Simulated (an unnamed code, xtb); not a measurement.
Bond length: GFN2-xTB against PBE0 for 7 species with C–N bonds (Å; each level at its own relaxed geometries; xtb for GFN2-xTB; the unnamed code for the rest; where no basis is named, def2-TZVP; DFT functionals carry a dispersion term only where D3 is named).

| species | quantity | GFN2-xTB | PBE | PBE0 | GFN2-xTB − PBE0 |
|---|---|---|---|---|---|
| [AlH2(NMe3)]+, singlet | mean C–N bond | 1.470 | 1.499 | 1.485 | -0.014 |
| BH3(HNMe2), singlet | mean C–N bond | 1.457 | 1.483 | 1.469 | -0.012 |
| C2H9NSi (SMILES CCN[SiH3]), singlet | mean C–N bond | 1.443 | 1.462 | 1.450 | -0.007 |
| CH9NSi2 (SMILES [SiH3]CN[SiH3]), singlet | mean C–N bond | 1.451 | 1.465 | 1.454 | -0.004 |
| C2H11NSi2 (SMILES CC(N)([SiH3])[SiH3]), singlet | mean C–N bond | 1.469 | 1.479 | 1.467 | +0.002 |
| C2H9NSi2 (SMILES N[C@@H]1C[SiH2][SiH2]1), singlet | mean C–N bond | 1.449 | 1.457 | 1.446 | +0.003 |
| CH5NSi2 (SMILES [SiH3]C1=N[SiH2]1), singlet | mean C–N bond | 1.290 | 1.288 | 1.278 | +0.011 |

Over these rows GFN2-xTB lies above PBE0 in 3 and below it in 4. Mean signed difference -0.003 Å (median -0.004), mean absolute 0.008 Å. Range: -0.014 ([AlH2(NMe3)]+, singlet) to +0.011 (CH5NSi2 (SMILES [SiH3]C1=N[SiH2]1), singlet); nearest: C2H11NSi2 (SMILES CC(N)([SiH3])[SiH3]), singlet.

PBE0 is itself an approximate functional, so these are differences between two approximations. How the rows were picked: each rests on the lowest structure that PBE0 found for a species, here main-group singlets alone whose bonds of this kind lie within 0.06 Å of each other, and only if it has the bonds drawn (isomer and cluster sets apart). 21 such values of this class stand on points that pass the checks (modes over 15 cm⁻¹, clear bonding, no singlet with degenerate open orbitals and, where defined, T1 under 0.022 for singlets or 0.03 for open shells and <S²> within 0.1 of the pure value); species with a large T1 in CCSD(T) are not taken. For 19 of them GFN2-xTB reaches like points (same bonds, angles within 12°, torsions within 30°, angle sums at three-coordinate atoms within 8°) that pass too; the other 2 are left out, so the spread may be understated. These 7, one a species, are a random draw from those not tabulated elsewhere. Differences are taken before rounding.
